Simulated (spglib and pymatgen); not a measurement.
K2PbO2: a form to analyse

```yaml
crystal:
  lattice:
    - [7.32732, 0.00000, 0.00000]
    - [3.62184, 6.58002, 0.00000]
    - [3.42423, -0.83680, 9.33244]
  atoms:
    - { symbol: K, position: [0.23520, 0.27300, 0.49430] }
    - { symbol: K, position: [0.76480, 0.72700, 0.50570] }
    - { symbol: K, position: [0.07850, 0.92810, 0.17360] }
    - { symbol: K, position: [0.92150, 0.07190, 0.82640] }
    - { symbol: K, position: [0.93330, 0.54820, 0.83180] }
    - { symbol: K, position: [0.06670, 0.45180, 0.16820] }
    - { symbol: K, position: [0.60370, 0.43150, 0.13810] }
    - { symbol: K, position: [0.39630, 0.56850, 0.86190] }
    - { symbol: Pb, position: [0.59960, 0.93910, 0.13380] }
    - { symbol: Pb, position: [0.40040, 0.06090, 0.86620] }
    - { symbol: Pb, position: [0.29760, 0.71770, 0.47460] }
    - { symbol: Pb, position: [0.70240, 0.28230, 0.52540] }
    - { symbol: O, position: [0.49920, 0.79780, 0.00640] }
    - { symbol: O, position: [0.50080, 0.20220, 0.99360] }
    - { symbol: O, position: [0.81040, 0.39960, 0.65100] }
    - { symbol: O, position: [0.18960, 0.60040, 0.34900] }
    - { symbol: O, position: [0.94300, 0.78240, 0.01520] }
    - { symbol: O, position: [0.05700, 0.21760, 0.98480] }
    - { symbol: O, position: [0.66390, 0.51900, 0.36890] }
    - { symbol: O, position: [0.33610, 0.48100, 0.63110] }
```

**Question.** Compute the reciprocal basis b1, b2, b3 (a_i·b_j = 2π δ_ij).

**Answer.** rows in 1/Å:
```
 0.8575  -0.4720  -0.3570
 0.0000   0.9549   0.0856
 0.0000   0.0000   0.6733
```

Zone volume 0.5513 Å⁻³.

**Question.** Reduce the Γ-centred 8×8×6 Monkhorst–Pack mesh by symmetry and time reversal: how many points are left?

**Answer.** 196 of 384.

The structure is the DFT-relaxed one (GGA, GGA+U or r2SCAN) of Materials Project entry mp-556517. Analysis: spglib and pymatgen, 0.01 Å.
